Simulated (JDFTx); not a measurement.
An input for JDFTx (a modified build) (TiOs(100), CANDLE, water, 0.5 M NaCl; bohr, hartree) and the course of its log:

```
lattice \
  5.8291058958 0.0000000000 0.0000000000 \
  0.0000000000 5.8291058958 0.0000000000 \
  0.0000000000 0.0000000000 41.9519199667
coords-type Lattice
ion Os 0.0000000000 0.0000000000 -0.1298538367 0
ion Os 0.0000000000 0.0000000000 0.0000000000 0
ion Os 0.0000000000 0.0000000000 0.1298538367 0
ion Ti 0.5000000000 0.5000000000 -0.0694736490 0
ion Ti 0.5000000000 0.5000000000 0.0694736490 0
ion-species pseudo/os_pbe_v1.2.upf
ion-species pseudo/ti_pbe_v1.4.upf
elec-cutoff 20 100
elec-ex-corr gga-PBE
coulomb-interaction Slab 001
coulomb-truncation-embed 0 0 0
kpoint-folding 8 8 1
elec-smearing Fermi 0.01
elec-n-bands 48
target-mu -0.120905
electronic-scf nIterations 100 energyDiffThreshold 1e-07
fluid LinearPCM
pcm-variant CANDLE
fluid-solvent H2O
fluid-cation Na+ 0.5
fluid-anion Cl- 0.5
fluid-minimize nIterations 400 knormThreshold 1e-12
wavefunction read f0.wfns
elec-initial-eigenvals f0.eigenvals
elec-initial-fillings read f0.fillings
fluid-initial-state f0.fluidState
dump-name f0_u0.$VAR
dump End State Ecomponents EigStats BandEigs Forces ElecDensity IonicPositions Fillings Kpoints Dtot FluidDebug BoundCharge FluidDensity
```

```
[one cycle in 5 is shown, and the last three; fluid-solver lines are left out]
	FillingsUpdate:  mu: -0.120905000  nElectrons: 74.420601
SCF: Cycle:  0   G: -383.171221257963737   dG: +1.067e+00   |Residual|: 1.459e-01   |deigs|: 1.457e-06
	FillingsUpdate:  mu: -0.120905000  nElectrons: 73.056628
SCF: Cycle:  5   G: -384.100222727230687   dG: -8.799e-03   |Residual|: 5.910e-02   |deigs|: 1.403e-03
	FillingsUpdate:  mu: -0.120905000  nElectrons: 74.199521
SCF: Cycle: 10   G: -383.356501185865227   dG: -7.419e-02   |Residual|: 1.295e-01   |deigs|: 8.589e-04
	FillingsUpdate:  mu: -0.120905000  nElectrons: 73.976227
SCF: Cycle: 15   G: -383.534070585922166   dG: -1.383e-01   |Residual|: 1.201e-01   |deigs|: 1.935e-03
	FillingsUpdate:  mu: -0.120905000  nElectrons: 74.958330
SCF: Cycle: 20   G: -382.541759938625944   dG: -2.719e-01   |Residual|: 1.853e-01   |deigs|: 2.208e-03
	FillingsUpdate:  mu: -0.120905000  nElectrons: 75.160306
SCF: Cycle: 25   G: -382.245416066103132   dG: -8.251e-01   |Residual|: 2.009e-01   |deigs|: 3.896e-03
	FillingsUpdate:  mu: -0.120905000  nElectrons: 76.037716
SCF: Cycle: 30   G: -380.982434867185987   dG: +1.877e-01   |Residual|: 2.454e-01   |deigs|: 9.188e-04
	FillingsUpdate:  mu: -0.120905000  nElectrons: 74.229160
SCF: Cycle: 35   G: -383.284462466448076   dG: -1.733e+00   |Residual|: 1.347e-01   |deigs|: 1.317e-02
	FillingsUpdate:  mu: -0.120905000  nElectrons: 74.209167
SCF: Cycle: 40   G: -383.366194822265697   dG: -1.123e+00   |Residual|: 1.343e-01   |deigs|: 9.383e-03
	FillingsUpdate:  mu: -0.120905000  nElectrons: 75.469322
SCF: Cycle: 45   G: -381.553880587001174   dG: +1.660e+00   |Residual|: 2.315e-01   |deigs|: 1.304e-02
	FillingsUpdate:  mu: -0.120905000  nElectrons: 73.824804
SCF: Cycle: 50   G: -383.605082784369984   dG: -3.092e+00   |Residual|: 1.116e-01   |deigs|: 2.200e-02
	FillingsUpdate:  mu: -0.120905000  nElectrons: 74.905123
SCF: Cycle: 55   G: -382.703060554187971   dG: -1.389e+00   |Residual|: 1.653e-01   |deigs|: 8.715e-03
	FillingsUpdate:  mu: -0.120905000  nElectrons: 74.153299
SCF: Cycle: 60   G: -383.282286398316899   dG: -1.245e+00   |Residual|: 1.415e-01   |deigs|: 8.458e-03
	FillingsUpdate:  mu: -0.120905000  nElectrons: 75.538208
SCF: Cycle: 65   G: -381.273640288104218   dG: +2.392e+00   |Residual|: 2.439e-01   |deigs|: 1.984e-02
	FillingsUpdate:  mu: -0.120905000  nElectrons: 73.849576
SCF: Cycle: 70   G: -383.552015099317885   dG: -2.254e+01   |Residual|: 1.125e-01   |deigs|: 5.092e-02
	FillingsUpdate:  mu: -0.120905000  nElectrons: 71.101052
SCF: Cycle: 75   G: -383.718384258663434   dG: -1.789e+00   |Residual|: 1.338e-01   |deigs|: 3.904e-02
	FillingsUpdate:  mu: -0.120905000  nElectrons: 75.719688
SCF: Cycle: 80   G: -381.667304215538820   dG: -5.756e-01   |Residual|: 2.293e-01   |deigs|: 2.926e-03
	FillingsUpdate:  mu: -0.120905000  nElectrons: 74.426054
SCF: Cycle: 85   G: -383.278365691592398   dG: -1.823e-01   |Residual|: 1.401e-01   |deigs|: 1.928e-03
	FillingsUpdate:  mu: -0.120905000  nElectrons: 71.353154
SCF: Cycle: 90   G: -383.886069566728111   dG: +4.816e-02   |Residual|: 9.888e-02   |deigs|: 6.888e-04
	FillingsUpdate:  mu: -0.120905000  nElectrons: 68.221344
SCF: Cycle: 95   G: -377.403413119238223   dG: -3.721e+00   |Residual|: 3.029e-01   |deigs|: 6.021e-03
	FillingsUpdate:  mu: -0.120905000  nElectrons: 71.937280
SCF: Cycle: 97   G: -384.172081772336469   dG: -1.058e+01   |Residual|: 3.609e-02   |deigs|: 2.885e-02
	FillingsUpdate:  mu: -0.120905000  nElectrons: 71.597734
SCF: Cycle: 98   G: -384.034765389076824   dG: +1.373e-01   |Residual|: 5.535e-02   |deigs|: 2.232e-03
	FillingsUpdate:  mu: -0.120905000  nElectrons: 72.580320
SCF: Cycle: 99   G: -384.245156110010953   dG: -2.104e-01   |Residual|: 1.095e-02   |deigs|: 8.003e-03
SCF: None of the convergence criteria satisfied after 100 iterations.
IonicMinimize: Iter:   0  G: -384.245156110010953  |grad|_K:  0.000e+00
IonicMinimize: Converged (|grad|_K<1.000000e-04).
```

This run gave no converged result. The electronic loop ended without meeting its threshold, so the last energy, electron count and forces aren't results.
